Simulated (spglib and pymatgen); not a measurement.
Rb3ScH6O6: one structure

Space group R-3c, hexagonal axes (No. 167); a = b = 11.562 Å, c = 11.698 Å, α = β = 90.00°, γ = 120.00°

```csv
atom,site,symmetry,x,y,z
Rb,18e,.2,0.3828,0.3828,0.2500
Sc,6b,-3.,0.0000,0.0000,0.0000
H,36f,1,0.1590,0.1032,0.1792
O,36f,1,0.1599,0.1441,0.1063
```

Primitive lattice vectors (Å):
```
 5.7809   3.3376   3.8994
-5.7809   3.3376   3.8994
 0.0000  -6.6752   3.8994
```

Problem. Give the reciprocal lattice vectors (with 2π) and the volume of the Brillouin zone.

Solution. rows in 1/Å:
```
 0.5434   0.3138   0.5371
-0.5434   0.3138   0.5371
 0.0000  -0.6275   0.5371
```

Zone volume 0.5495 Å⁻³.

Problem. Reduce the Γ-centred 6×6×6 Monkhorst–Pack mesh by symmetry and time reversal: how many points are left?

Solution. 32 of 216.

Problem. Which high-symmetry points and path would a band plot use?

Solution. One answer among several that fit: the path of Hinuma et al. (seekpath, lattice type hR2): Γ–L, L–T, T–P_0, P_2–Γ, Γ–F.

```csv
point,k1,k2,k3
Γ,0.0000,0.0000,0.0000
L,0.5000,0.0000,0.0000
T,0.5000,-0.5000,0.5000
P_0,0.3942,-0.6058,0.3942
P_2,0.3942,0.3942,0.3942
F,0.5000,-0.5000,0.0000
```

Structure: Materials Project mp-541483, relaxed with DFT. (spglib and pymatgen; tolerance 0.01 Å.)
